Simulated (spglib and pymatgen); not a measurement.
**Ag2CO3: a form to analyse**

```yaml
crystal:
  lattice:
    - [3.16809, 0.00000, 0.00000]
    - [0.00000, 9.65844, 0.00000]
    - [-0.33879, 0.00000, 4.90351]
  atoms:
    - { symbol: Ag, position: [0.23950, 0.57102, 0.20073] }
    - { symbol: Ag, position: [0.76050, 0.42898, 0.79927] }
    - { symbol: Ag, position: [0.76050, 0.07102, 0.79927] }
    - { symbol: Ag, position: [0.23950, 0.92898, 0.20073] }
    - { symbol: C, position: [0.80903, 0.75000, 0.71377] }
    - { symbol: C, position: [0.19097, 0.25000, 0.28623] }
    - { symbol: O, position: [0.28160, 0.13456, 0.40771] }
    - { symbol: O, position: [0.71840, 0.86544, 0.59229] }
    - { symbol: O, position: [0.71840, 0.63456, 0.59229] }
    - { symbol: O, position: [0.28160, 0.36544, 0.40771] }
    - { symbol: O, position: [0.99323, 0.75000, 0.95858] }
    - { symbol: O, position: [0.00677, 0.25000, 0.04142] }
```

Task: Write the same structure as an XYZ file.

Result: 
```xyz
12
Lattice="3.1681 0.0000 0.0000 0.0000 9.6584 0.0000 -0.3388 0.0000 4.9035" Properties=species:S:1:pos:R:3 pbc="T T T"
Ag     0.6908     5.5152     0.9843
Ag     2.1385     4.1433     3.9192
Ag     2.1385     0.6859     3.9192
Ag     0.6908     8.9725     0.9843
C      2.3213     7.2438     3.5000
C      0.5080     2.4146     1.4035
O      0.7540     1.2996     1.9992
O      2.0753     8.3588     2.9043
O      2.0753     6.1289     2.9043
O      0.7540     3.5296     1.9992
O      2.8219     7.2438     4.7004
O      0.0074     2.4146     0.2031
```

Structure: Materials Project mp-4691, relaxed with DFT. By spglib and pymatgen, symprec 0.01 Å.
